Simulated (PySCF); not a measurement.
disilanyl anion (H₅Si₂), SMILES [SiH2-][SiH3], charge -1. Atoms are numbered in the order given.

```xyz
7

Si    -1.0924     0.0071     0.0000
Si     1.2724    -0.1345     0.0000
H     -1.7433    -0.6926     1.1796
H     -1.7433    -0.6926    -1.1796
H     -1.8131     1.3473     0.0000
H      1.3898     0.9107     1.1321
H      1.3898     0.9107    -1.1321
```
Charge -1, spin multiplicity 1.

Coordinates come from a PBE0-D3(BJ)/def2-SVPD optimisation.

Level of theory: PBE0/def2-TZVPD (PySCF).

Mulliken values depend strongly on the basis, most of all with diffuse functions as here. ESP charges are fitted to the potential on shells at 1.4 to 2.0 van der Waals radii. Atomic charges (e):

```
atom    IAO  ESP fit  Mulliken
----  -----  -------  --------
Si1    0.22     0.45     -0.16
Si2   -0.45    -0.82     -0.56
H3    -0.16    -0.19     -0.05
H4    -0.16    -0.19     -0.05
H5    -0.17    -0.23     -0.05
H6    -0.15    -0.01     -0.06
H7    -0.15    -0.01     -0.06
```
